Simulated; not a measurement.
**Functionals side by side, with their cost (level): a sheet of SnTe (4 atoms in the cell)**

```
CELL_PARAMETERS angstrom
      4.28331     0.00000     0.00000
     -2.14166     3.70946     0.00000
      0.00000     0.00000    19.49059
ATOMIC_POSITIONS crystal
  Sn 0.67217 0.32904 0.42560
  Sn 0.66646 0.33576 0.57467
  Te 0.32454 0.66455 0.35939
  Te 0.33683 0.67065 0.64034
```

Program: an electronic-structure code, default PAW files made with PBE; each row names its functional.

Base settings: kpoints.mp_grid.grid = 7 7 1; hamiltonian.xc = pbesol; hamiltonian.pseudopotentials = {kind: paw} (the program's default PAW files); scf.occupations.method = cold; scf.occupations.width = 0.272 eV.

Differences are taken from r2SCAN, a reference of convenience: it is no measurement, and no ranking of the functionals follows.

Core times come from one kind of shared machine and are given to one figure; runs under 30 s give none.

The starting cell was generated: these elements placed on a structure prototype, without a prior relaxation; it need not be a known phase or ordering of this composition. Its atoms were displaced at random. In the base run, forces exceed 1 eV/Å.

| level | largest difference in the force on any atom (eV/Å) | core time / reference (rough) |
|---|---|---|
| LDA (PW92) | 0.420 | – |
| PBE | 0.124 | – |
| RPBE | 0.257 | 0.5 |
| revPBE | 0.207 | – |
| BLYP | 0.471 | – |
| PBEsol | 0.245 | – |
| r2SCAN | 0.000 | 1 |

Keys are those of the program.
